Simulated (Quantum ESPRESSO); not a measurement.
# How a calculation on WS₂ (P6_3/mmc, 6 atoms in the cell) responds to its settings

```
WS2
1.0
    3.18072     0.00000     0.00000
   -1.59036     2.75458     0.00000
    0.00000     0.00000    12.96400
W S
2 4
Cartesian
  0.00000   1.83639   3.24100
  1.59036   0.91819   9.72300
  0.00000   1.83639   8.16473
  1.59036   0.91819   4.79927
  1.59036   0.91819   1.68273
  0.00000   1.83639  11.28128
```

Base run A: LDA (PW92), PseudoDojo standard norm-conserving (LDA) pseudopotentials (Quantum ESPRESSO 7.5), self-consistent single point.

Its settings: ecutwfc = 70 Ry; occupations = fixed; potentials = {W: W.upf, S: S.upf}; K_POINTS = automatic 10 10 2 0 0 0; nbnd = 32; conv_thr = 1e-09 Ry; mixing_beta = 0.4.

The starting cell comes from a database of computed structures (which also holds hypothetical and non-ambient phases and stackings), without a prior relaxation at this level. Its lattice was rescaled by a random factor within 2.5 % of one. Spin polarisation is off. In the base run, with a pressure of about -6 GPa the cell is away from its equilibrium volume at this level.

Total energies depend on the potentials, the functional and any Hubbard or dispersion term, so they are compared only between runs that share all of them.

Run A gave: pressure (GPa) -5.55; largest force (eV/Å) 0.302.

Runs:
- B: ecutwfc: 70 Ry → 75 Ry; potentials: PseudoDojo stringent norm-conserving (PBE) [PBE]
- C: ecutwfc: 70 Ry → 75 Ry; input_dft: default → rpbe; potentials: PseudoDojo stringent norm-conserving (PBE) [RPBE]
- D: ecutwfc: 70 Ry → 75 Ry; input_dft: default → revpbe; potentials: PseudoDojo stringent norm-conserving (PBE) [revPBE]
- E: ecutwfc: 70 Ry → 75 Ry; input_dft: default → blyp; potentials: PseudoDojo stringent norm-conserving (PBE) [BLYP]
- F: ecutwfc: 70 Ry → 75 Ry; input_dft: default → wc; potentials: PseudoDojo stringent norm-conserving (PBE) [Wu-Cohen GGA]
- G: ecutwfc: 70 Ry → 75 Ry; input_dft: default → pw91; potentials: PseudoDojo stringent norm-conserving (PBE) [PW91]

Question: What does run G change against A?

Answer: The pressure goes from -5.55 to 2.65 GPa and the largest force hardly changes (0.302 to 0.294 eV/Å).

Question: What does run C change against A?

Answer: The pressure goes from -5.55 to 4.48 GPa and the largest force goes from 0.302 to 0.322 eV/Å.

```csv
run,pressure (GPa),largest force (eV/Å)
A,-5.55,0.302
B,2.27,0.266
C,4.48,0.322
D,3.89,0.301
E,9.44,0.732
F,-1.16,0.078
G,2.65,0.294
```
